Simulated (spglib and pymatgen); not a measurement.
# Al in P6₃/mmc

Space group P6₃/mmc (No. 194); a = b = 2.827 Å, c = 9.186 Å, α = β = 90.00°, γ = 120.00°

```
atom  site  symmetry       x       y       z
----  ----  --------  ------  ------  ------
Al      2a      -3m.  0.0000  0.0000  0.0000
Al      2c      -6m2  0.3333  0.6667  0.2500
```

Problem. Decompose the zone-centre vibrations into irreducible representations and say which are IR or Raman active.

Solution. Point group 6/mmm, 4 atoms in the primitive cell, 12 modes. Γ = B1g + E2g + 2A2u + B2u + 2E1u + E2u. Acoustic: A2u + E1u. IR active: A2u + E1u. Raman active: E2g. Silent: B1g + B2u + E2u. (Labels as in phonopy's character tables, standard setting.)

Structure: Materials Project mp-1183144, relaxed with DFT. (spglib and pymatgen; tolerance 0.01 Å.)
